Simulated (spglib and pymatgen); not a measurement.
Simulated powder pattern, Cu Kα1, λ = 1.54056 Å (kinematic, ideal powder, no thermal factors, no anomalous dispersion; the 14 strongest lines at most, above 1 %, up to 2θ = 90°):

```
2θ (°)  I/Imax (%)
------  ----------
31.05           18
32.95           80
33.14           33
33.58           28
34.44          100
35.53           71
35.89           56
39.68           15
47.09           15
49.69           18
60.36           15
60.71           19
63.11           18
70.87           16
```

Pick the candidate that matches the pattern.
(A) Er5Ge3C, P6₃/mcm (No. 193), a = b = 8.3656 Å, c = 6.3901 Å, α = β = 90.00°, γ = 120.00°
(B) Er2OsC2, Pnma (No. 62), a = 6.3952 Å, b = 5.0485 Å, c = 9.6677 Å, α = β = γ = 90.00°
(C) ErB4Os, Pbam (No. 55), a = 5.9297 Å, b = 11.4714 Å, c = 3.5478 Å, α = β = γ = 90.00°
(D) Er4Ni13C4, Cmmm (No. 65), a = 11.5913 Å, b = 11.8601 Å, c = 3.8072 Å, α = β = γ = 90.00°

B, Er2OsC2, Pnma (No. 62), a = 6.3952 Å, b = 5.0485 Å, c = 9.6677 Å, α = β = γ = 90.00°

Other candidates: Er5Ge3C, DFT-relaxed, Materials Project mp-1105712; Er4Ni13C4, DFT-relaxed, Materials Project mp-28147; ErB4Os, DFT-relaxed, Materials Project mp-1191929.

Structure: Materials Project mp-1213006, relaxed with DFT. Analysis: spglib and pymatgen, 0.01 Å.
